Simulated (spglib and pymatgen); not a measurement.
```cif
data_Co4In8Sc10
_chemical_formula_sum 'Sc10 In8 Co4'
_space_group_name_H-M_alt 'Pbam'
_space_group_IT_number 55
_space_group_name_Hall '-P 2 2ab'
_cell_length_a 7.61225
_cell_length_b 17.36402
_cell_length_c 3.33546
_cell_angle_alpha 90.000
_cell_angle_beta 90.000
_cell_angle_gamma 90.000
loop_
_atom_site_label
_atom_site_type_symbol
_atom_site_symmetry_multiplicity
_atom_site_Wyckoff_symbol
_atom_site_fract_x
_atom_site_fract_y
_atom_site_fract_z
_atom_site_occupancy
Sc1 Sc 2 b 0.50000 0.50000 0.50000 1
Sc2 Sc 4 h 0.37678 0.08903 0.50000 1
Sc3 Sc 4 h 0.24575 0.27875 0.50000 1
In1 In 4 g 0.20057 0.43210 0.00000 1
In2 In 4 g 0.06958 0.15219 0.00000 1
Co1 Co 4 g 0.46292 0.19393 0.00000 1
```

Do the factor-group analysis of the Γ-point phonons.

Point group mmm, 22 atoms in the primitive cell, 66 modes. Γ = 10Ag + 10B1g + 5B2g + 5B3g + 6Au + 6B1u + 12B2u + 12B3u. Acoustic: B1u + B2u + B3u. IR active: 5B1u + 11B2u + 11B3u. Raman active: 10Ag + 10B1g + 5B2g + 5B3g. Silent: 6Au. (Labels as in phonopy's character tables, standard setting.)

Can this crystal be polar, piezoelectric or chiral, and how many independent tensor components has it?

Point group: mmm
Centre of inversion: yes
Chiral (Sohncke) group: no
Spontaneous polarisation: forbidden
Dielectric tensor: 3 independent; non-zero ε11, ε22, ε33
Piezoelectric tensor: all zero
Elastic tensor: 9 independent; non-zero C11, C12, C13, C22, C23, C33, C44, C55, C66

(Cartesian frame: a along x, b in the xy plane; Voigt indices.)

The structure is the DFT-relaxed one (GGA, GGA+U or r2SCAN) of Materials Project entry mp-1190710. Worked out with spglib and pymatgen to 0.01 Å.
